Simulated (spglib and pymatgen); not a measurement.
## Ba$_{3}$AlSb$_{3}$ in Cmce

```cif
data_Al8Ba24Sb24
_chemical_formula_sum 'Ba24 Al8 Sb24'
_space_group_name_H-M_alt 'Cmce'
_space_group_IT_number 64
_space_group_name_Hall '-C 2ac 2'
_cell_length_a 21.37710
_cell_length_b 7.27128
_cell_length_c 14.24567
_cell_angle_alpha 90.000
_cell_angle_beta 90.000
_cell_angle_gamma 90.000
loop_
_atom_site_label
_atom_site_type_symbol
_atom_site_symmetry_multiplicity
_atom_site_Wyckoff_symbol
_atom_site_fract_x
_atom_site_fract_y
_atom_site_fract_z
_atom_site_occupancy
Ba1 Ba 16 g 0.17458 0.30519 0.12922 1
Ba2 Ba 8 f 0.00000 0.18434 0.35227 1
Al1 Al 8 d 0.08512 0.00000 0.00000 1
Sb1 Sb 16 g 0.34133 0.30042 0.11929 1
Sb2 Sb 8 f 0.00000 0.20207 0.10108 1
```

### Question
Decompose the zone-centre vibrations into irreducible representations and say which are IR or Raman active.

### Answer
Point group mmm, 28 atoms in the primitive cell, 84 modes. Γ = 11Ag + 10B1g + 10B2g + 11B3g + 9Au + 12B1u + 12B2u + 9B3u. Acoustic: B1u + B2u + B3u. IR active: 11B1u + 11B2u + 8B3u. Raman active: 11Ag + 10B1g + 10B2g + 11B3g. Silent: 9Au. (Labels as in phonopy's character tables, standard setting.)

### Question
Can this crystal be polar, piezoelectric or chiral, and how many independent tensor components has it?

### Answer
* **Point group**: mmm
* **Centre of inversion**: yes
* **Chiral (Sohncke) group**: no
* **Spontaneous polarisation**: forbidden
* **Dielectric tensor**: 3 independent; non-zero ε11, ε22, ε33
* **Piezoelectric tensor**: all zero
* **Elastic tensor**: 9 independent; non-zero C11, C12, C13, C22, C23, C33, C44, C55, C66

(Cartesian frame: a along x, b in the xy plane; Voigt indices.)

The structure is the DFT-relaxed one (GGA, GGA+U or r2SCAN) of Materials Project entry mp-18439. By spglib and pymatgen, symprec 0.01 Å.
